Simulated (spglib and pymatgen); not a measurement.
```yaml
crystal:
  lattice:
    - [4.77581, 0.00000, 0.00000]
    - [0.00000, 4.77581, 0.00000]
    - [0.00000, 0.00000, 7.80023]
  atoms:
    - { symbol: Ba, position: [0.50000, 0.00000, 0.82690] }
    - { symbol: Ba, position: [0.00000, 0.50000, 0.17310] }
    - { symbol: H, position: [0.50000, 0.50000, 0.00000] }
    - { symbol: H, position: [0.00000, 0.00000, 0.00000] }
    - { symbol: I, position: [0.00000, 0.50000, 0.65957] }
    - { symbol: I, position: [0.50000, 0.00000, 0.34043] }
```

Q: Give the reciprocal lattice vectors (with 2π) and the volume of the Brillouin zone.

A: rows in 1/Å:
```
1.3156  0.0000  0.0000
0.0000  1.3156  0.0000
0.0000  0.0000  0.8055
```

Zone volume 1.394 Å⁻³.

Q: Reduce the Γ-centred 7×7×5 Monkhorst–Pack mesh by symmetry and time reversal: how many points are left?

A: 30 of 245.

The structure is the DFT-relaxed one (GGA, GGA+U or r2SCAN) of Materials Project entry mp-23862. Analysis: spglib and pymatgen, 0.01 Å.
